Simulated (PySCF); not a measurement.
C₅H₆O₂, SMILES C=CO[C@@H]1C=CO1.

Geometry: ωB97X-D3(BJ)/def2-SVP. The structure was generated by enumeration; whether it is a known compound was not checked. One conformer was computed; it need not be the lowest.

Vertical ionisation energy (IE) and electron affinity (EA) in eV. Rows of orbital energies are one-electron estimates. Where ΔSCF, EOM or ADC give a negative EA the extra electron is unbound and the value depends on the basis.

| level | IE | EA |
|---|---|---|
| −ε(HOMO), −ε(LUMO), CAM-B3LYP/def2-TZVP (PySCF) | 8.23 | -1.18 |
| −ε(HOMO), −ε(LUMO), PBE/def2-TZVP (PySCF) | ? | ? |

Problem. Some entries are withheld; supply them. (The exact figures need the calculation; the answer reports its results.)

Solution. 
- −ε(HOMO), −ε(LUMO), PBE/def2-TZVP (PySCF), IE: 5.58
- −ε(HOMO), −ε(LUMO), PBE/def2-TZVP (PySCF), EA: 0.97
